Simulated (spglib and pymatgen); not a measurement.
# EuIn4Au in Cmcm

Space group Cmcm (No. 63); a = 4.635 Å, b = 17.098 Å, c = 7.580 Å, α = β = γ = 90.00°

```tsv
atom	site	symmetry	x	y	z
Eu	4c	m2m	0.0000	0.6254	0.2500
In	8f	m..	0.0000	0.1789	0.5491
In	4c	m2m	0.0000	0.4376	0.2500
In	4a	2/m..	0.0000	0.0000	0.0000
Au	4c	m2m	0.0000	0.2751	0.2500
```

Q: How many optical modes are there at Γ, of which symmetry, and which show in IR and Raman spectra?

A: Point group mmm, 12 atoms in the primitive cell, 36 modes. Γ = 5Ag + 4B1g + B2g + 5B3g + 2Au + 7B1u + 7B2u + 5B3u. Acoustic: B1u + B2u + B3u. IR active: 6B1u + 6B2u + 4B3u. Raman active: 5Ag + 4B1g + B2g + 5B3g. Silent: 2Au. (Labels as in phonopy's character tables, standard setting.)

Structure: Materials Project mp-1102671, relaxed with DFT. By spglib and pymatgen, symprec 0.01 Å.
